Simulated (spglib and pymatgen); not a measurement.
YbS: a form to analyse

A powder of YbS is cubic.

Simulated powder pattern, Fe Kα, λ = 1.93735 Å (kinematic, ideal powder, no thermal factors, no anomalous dispersion; the 18 strongest lines at most, above 1 %, up to 2θ = 90°):

```tsv
2θ (°)	I/Imax (%)
34.46	88
40.00	100
57.86	71
69.12	43
72.66	25
86.33	13
```

Assign Miller indices and find the cell.

With 1/d² = (h² + k² + l²)/a², the values of sin²θ stand in the ratios 3 : 4 : 8 : 11 : 12 : 16. Centring F, a = 5.664 Å, b = 5.664 Å, c = 5.664 Å, α = 90.00°, β = 90.00°, γ = 90.00°. Lines: 34.46° (111), 40.00° (200), 57.86° (220), 69.12° (311), 72.66° (222), 86.33° (400). The structure behind the pattern has space group Fm-3m (No. 225); the lines alone need not fix it.

Structure: Materials Project mp-1820, relaxed with DFT. Analysis: spglib and pymatgen, 0.01 Å.
